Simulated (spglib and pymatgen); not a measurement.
**ReCl₃ structure problem**

Space group R-3m, hexagonal axes (No. 166); a = b = 10.2920 Å, c = 21.6221 Å, α = β = 90.00°, γ = 120.00°

```
atom  site  symmetry       x       y       z
----  ----  --------  ------  ------  ------
Re     18h        .m  0.0786  0.1572  0.2769
Cl     18h        .m  0.3541  0.1770  0.0549
Cl     18h        .m  0.1060  0.2121  0.3848
Cl     18h        .m  0.1055  0.2110  0.1749
```

Problem. Which lines does a powder of this crystal give with Cu Kα radiation (λ = 1.54184 Å)?

Solution. Simulated powder pattern, Cu Kα, λ = 1.54184 Å (kinematic, ideal powder, no thermal factors, no anomalous dispersion; the 30 strongest lines at most, above 1 %, up to 2θ = 90°):

```csv
2θ (°),I/Imax (%),hkl
10.74,7.7,(1 0 -1 1)
12.28,13,(0003)
12.87,100,(0 1 -1 2)
17.23,9.2,(1 1 -2 0)
19.20,15,(1 0 -1 4)
22.86,7.7,(0 1 -1 5)
24.70,2.8,(0006)
26.78,4.0,(2 1 -3 1)
30.08,5.7,(3 0 -3 0)
30.63,10,(1 0 -1 7)
32.60,5.1,(0 3 -3 3)+(3 0 -3 3)
36.59,18,(1 3 -4 1)
37.31,7.9,(3 1 -4 2)
37.43,9.0,(0009)
40.71,9.7,(4 0 -4 1)
43.95,5.4,(4 0 -4 4)
45.81,4.8,(0 4 -4 5)
46.70,2.5,(4 1 -5 0)
47.08,3.7,(1 3 -4 7)
47.36,4.7,(0 1 -1 11)
48.48,10,(1 4 -5 3)+(4 1 -5 3)
48.75,2.6,(0 3 -3 9)+(3 0 -3 9)
50.00,6.6,(3 1 -4 8)
51.43,3.4,(0 5 -5 1)
53.28,3.9,(0 4 -4 8)
53.54,7.1,(4 1 -5 6)+(1 4 -5 6)
56.55,5.4,(1 3 -4 10)
59.58,3.3,(4 0 -4 10)
71.36,3.6,(1 4 -5 12)+(4 1 -5 12)
85.65,3.2,(4 4 -8 9)
```

The structure is the DFT-relaxed one (GGA, GGA+U or r2SCAN) of Materials Project entry mp-23174. (spglib and pymatgen; tolerance 0.01 Å.)
